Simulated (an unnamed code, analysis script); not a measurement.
```json
{"subject": "Fe2B: energy against the total moment", "lattice_ang": [[-2.5495, 2.5495, 2.12], [2.5495, -2.5495, 2.12], [2.5495, 2.5495, -2.12]], "atoms": [["Fe", 0.167, 0.667, 0.834], ["Fe", 0.333, 0.167, 0.5], ["Fe", 0.833, 0.333, 0.166], ["Fe", 0.667, 0.833, 0.5], ["B", 0.75, 0.75, 0.0], ["B", 0.25, 0.25, 0.0]], "method": "PBE, PAW set soft_1; collinear runs at fixed total moment and in a field on the spins (and 4 further levels or steps)", "program": "unnamed code and analysis script 1", "settings_of_one_run": "cutoff 420 eV, 12×12×12 k-mesh, Fermi-Dirac occupations, smearing width 0.05 eV", "notes": "The database entry behind the starting cell differs from later determinations by our own check (0.1 to 0.3 % short, probably kX units). I·N/2 = 1.9 is over 1, so the state without spin is unstable to a uniform moment. In doubt: the program’s search for lower states was switched off, so a lower magnetic state than those reached may exist.", "results": {"state_of_the_free_run": "ferromagnetic", "net_moment_of_the_free_run": "7.57 μB", "energy_of_the_free_run_from_the_state_without_spin": "-901 meV a cell", "lowest_of_the_fixed_moments_tried": "M = 7.655 μB, -901 meV", "dm_db_between_0_and_300_t": "0.446 μB a cell per 1000 T"}}
```

Measured cost of this study's runs, whether or not they are used above (unnamed code, Fe2B, 6 atoms, cutoff 420 eV), on shared hosts:

| run | level | k-mesh | hardware | runs | wall time |
| --- | --- | --- | --- | --- | --- |
| SCF | PBE, spin-polarised | 10×10×10 | 2 threads of Arm Neoverse N1 | 1 | 41 s |
| SCF, from a saved state | PBE, spin-polarised | 12×12×12 | 2 threads of Arm Neoverse N1 | 1 | 29 s |
| SCF | PBE | 12×12×12 | 1 thread of Arm Neoverse N1 | 2 | 34 s each |
| SCF | PBE, spin-polarised | 12×12×12 | 1 thread of Arm Neoverse N1 | 13 | 73 s to 6.1 min each |

Each time is that of one step. Some steps read the files of earlier runs, which need not all be listed here.

[Logs and program files are shortened in this print: banners, set-up blocks, solver, clock and traceback lines can be left out without a mark of their own.]

[Logs are printed without paths, hosts, clocks, repeated set-up lines and the standing remarks that a program may print on its own settings, such as how far it seeks lower states.]

[Hosts, paths, dates, database ids (printed as entryN), source tags and the programs' standing remarks are cut or masked in the printed files.]
